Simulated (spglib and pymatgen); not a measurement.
Simulated powder pattern, Cu Kα1, λ = 1.54056 Å (kinematic, ideal powder, no thermal factors, no anomalous dispersion; the 14 strongest lines at most, above 1 %, up to 2θ = 90°):

```
2θ (°)  I/Imax (%)
------  ----------
20.03           22
22.43           24
23.38           22
25.62           17
29.24           33
35.70          100
36.44           34
37.16           29
40.71           25
42.93           33
45.77           16
57.84           14
60.65           16
70.85           16
```

Problem. To which candidate does the pattern belong?
A) Y4Si5Ir9, P6₃/mmc (No. 194), a = b = 5.5294 Å, c = 22.5051 Å, α = β = 90.00°, γ = 120.00°
B) Tm2Mn3Si5, P4/mnc (No. 128), a = b = 10.5419 Å, c = 5.3923 Å, α = β = γ = 90.00°
C) Tm2Re3Si5, P4/mnc (No. 128), a = b = 10.9182 Å, c = 5.4505 Å, α = β = γ = 90.00°
D) Tm5(Si5Ir2)2, P4/mbm (No. 127), a = b = 12.5267 Å, c = 4.2097 Å, α = β = γ = 90.00°

Solution. D, Tm5(Si5Ir2)2, P4/mbm (No. 127), a = b = 12.5267 Å, c = 4.2097 Å, α = β = γ = 90.00°

Other candidates: Tm2Mn3Si5, DFT-relaxed, Materials Project mp-505330; Y4Si5Ir9, DFT-relaxed, Materials Project mp-1207756; Tm2Re3Si5, DFT-relaxed, Materials Project mp-1200427.

The structure is the DFT-relaxed one (GGA, GGA+U or r2SCAN) of Materials Project entry mp-1202399. By spglib and pymatgen, symprec 0.01 Å.
